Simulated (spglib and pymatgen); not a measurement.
Simulated powder pattern, Co Kα, λ = 1.79026 Å (kinematic, ideal powder, no thermal factors, no anomalous dispersion; the 14 strongest lines at most, above 1 %, up to 2θ = 90°):

| 2θ (°) | I/Imax (%) |
|---|---|
| 22.19 | 45 |
| 23.68 | 100 |
| 23.71 | 46 |
| 32.50 | 47 |
| 32.70 | 46 |
| 32.85 | 49 |
| 47.58 | 54 |
| 47.91 | 25 |
| 48.45 | 11 |
| 53.66 | 13 |
| 53.97 | 12 |
| 63.00 | 18 |
| 63.43 | 16 |
| 75.97 | 15 |

Question: Which structure gives this pattern?
(A) Li2VOF5, Imm2 (No. 44), a = 6.1408 Å, b = 6.4153 Å, c = 6.3875 Å, α = β = γ = 90.00°
(B) LiNbWO6, R3, hexagonal axes (No. 146), a = b = 5.2819 Å, c = 13.7587 Å, α = β = 90.00°, γ = 120.00°
(C) Li2NbOF5, Cm (No. 8), a = 5.0409 Å, b = 8.7136 Å, c = 4.6515 Å, α = γ = 90.00°, β = 90.70°
(D) Li2NiO2F, P-3m1 (No. 164), a = b = 2.9000 Å, c = 14.3078 Å, α = β = 90.00°, γ = 120.00°

Answer: C, Li2NbOF5, Cm (No. 8), a = 5.0409 Å, b = 8.7136 Å, c = 4.6515 Å, α = γ = 90.00°, β = 90.70°

Other candidates: LiNbWO6, DFT-relaxed, Materials Project mp-1222358; Li2NiO2F, DFT-relaxed, Materials Project mp-758524; Li2VOF5, DFT-relaxed, Materials Project mp-752498.

Structure: Materials Project mp-755505, relaxed with DFT. Analysis: spglib and pymatgen, 0.01 Å.
